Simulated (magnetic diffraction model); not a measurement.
**Which magnetic order? NdTeAs**

Space group P2_1/c (no. 14), a = 4.0170 Å, b = 18.2130 Å, c = 5.7784 Å, β = 133.54°.

| site | atom | x | y | z |
| --- | --- | --- | --- | --- |
| 4e | Nd | 0.0080 | 0.8593 | 0.7527 |
| 4e | Te | 0.9828 | 0.6843 | 0.7527 |
| 4e | As | 0.4816 | 0.4952 | 0.2196 |

This is a made-up structure (elements placed in a structure type, unrelaxed), so the numbers test the method and describe no known phase.

Only Nd is taken to order (form factors of Nd3+); orders and moment sizes are assumed, and not adapted to the symmetry. Radiation: neutrons of λ = 2.36 Å, 5° to 50°; isotropic B of 0.52 Å² (Nd), 0.47 Å² (Te) and 0.5 Å² (As). The intensities are simulated: I ∝ L Σ (|F_N|² + |F_M⊥|²) for unpolarised neutrons, with F_M = 2.695 fm/μB × Σ f(s) S exp(2πi Q·r) exp(−B s²) at Q = H ± k (one set where k and −k are equivalent), only the part normal to Q counting and L = 1/(sin²θ cos θ). For collinear order S is the moment m, which repeats by lattice and centring translations R with the sign exp(−2πi k·R). Form factors are spin-only for 3d ions and dipole or tabulated for f ions, scattering lengths are Sears's of 1992, and absorption is left out. A label names one of the reflections at its angle. The strongest nuclear line in the range is 100, and lines under 0.2 are left out.

Above the ordering temperature:

```
2θ (°)     index      I
 14.89   (0 2 0)    4.6
 30.04   (0 4 0)    1.0
 33.60   (0 1 1)    2.2
 36.13   (0 2 1)   10.9
 37.45  (1 2 -1)   16.7
 40.03   (0 3 1)    1.7
 41.25  (1 3 -1)    2.0
 45.01   (0 4 1)    3.7
 45.75   (0 6 0)  100.0
 46.12  (1 4 -1)   10.7
 47.81   (1 0 0)   18.8
 48.26  (1 0 -2)   19.4
 48.90  (1 1 -2)    0.3
```

Below it (cell unchanged):

| 2θ (°) | I |
| --- | --- |
| 7.43 | 11.7 |
| 14.89 | 7.5 |
| 22.41 | 1.3 |
| 30.04 | 1.7 |
| 32.72 | 12.8 |
| 33.60 | 25.3 |
| 34.17 | 11.2 |
| 35.01 | 20.5 |
| 36.13 | 28.3 |
| 37.45 | 32.3 |
| 37.80 | 0.4 |
| 40.03 | 13.5 |
| 41.25 | 12.7 |
| 45.01 | 11.2 |
| 45.75 | 100.3 |
| 46.12 | 17.9 |
| 47.81 | 24.6 |
| 48.26 | 25.1 |
| 48.46 | 11.0 |
| 48.90 | 11.0 |

**Question.** Find the propagation vector, then choose among these models:
A. collinear moments along [110], 3.1 μB on Nd; signs + at (0.0080, 0.8593, 0.7527), − at (0.9920, 0.3593, 0.7473), + at (0.9920, 0.1407, 0.2473), + at (0.0080, 0.6407, 0.2527)
B. collinear moments along [110], 3.1 μB on Nd; signs + at (0.0080, 0.8593, 0.7527), + at (0.9920, 0.3593, 0.7473), + at (0.9920, 0.1407, 0.2473), + at (0.0080, 0.6407, 0.2527)
C. collinear moments along [100], 3.1 μB on Nd; signs + at (0.0080, 0.8593, 0.7527), + at (0.9920, 0.3593, 0.7473), + at (0.9920, 0.1407, 0.2473), + at (0.0080, 0.6407, 0.2527)
D. collinear moments along [100], 3.1 μB on Nd; signs + at (0.0080, 0.8593, 0.7527), − at (0.9920, 0.3593, 0.7473), + at (0.9920, 0.1407, 0.2473), + at (0.0080, 0.6407, 0.2527)

No line moves, and magnetic intensity falls on nuclear lines such as the one at 33.60°; new lines at (0 1 0), (0 3 0) and (0 0 1) have whole indices that obey the lattice centring, at places with no nuclear intensity to speak of, so the magnetic cell equals the chemical primitive cell: k = 0.

Magnetic intensity, observed (below minus above) and for each model:

| 2θ (°) | index | observed | A | B | C | D |
| --- | --- | --- | --- | --- | --- | --- |
| 7.43 | (0 1 0) | 11.7 | 11.7 | <0.2 | <0.2 | 252.5 |
| 14.89 | (0 2 0) | 2.9 | 2.9 | 0.5 | 9.6 | 62.7 |
| 22.41 | (0 3 0) | 1.3 | 1.3 | <0.2 | <0.2 | 27.5 |
| 30.04 | (0 4 0) | 0.7 | 0.7 | 2.4 | 51.9 | 15.2 |
| 33.60 | (0 1 1) | 23.1 | 23.1 | <0.2 | <0.2 | 24.3 |
| 35.01 | (1 1 -1) | 20.5 | 20.5 | <0.2 | <0.2 | 1.0 |
| 36.13 | (0 2 1) | 17.4 | 17.4 | 67.1 | 80.5 | 20.9 |
| 37.45 | (1 2 -1) | 15.6 | 15.6 | 60.2 | 12.2 | 3.2 |

Model A matches.

The structure used: k = (0 0 0), collinear moments along [110], 3.1 μB on Nd; signs + at (0.0080, 0.8593, 0.7527), − at (0.9920, 0.3593, 0.7473), + at (0.9920, 0.1407, 0.2473), + at (0.0080, 0.6407, 0.2527).

[Logs are printed without paths, hosts, clocks, repeated set-up lines and the standing remarks that a program may print on its own settings, such as how far it seeks lower states.]
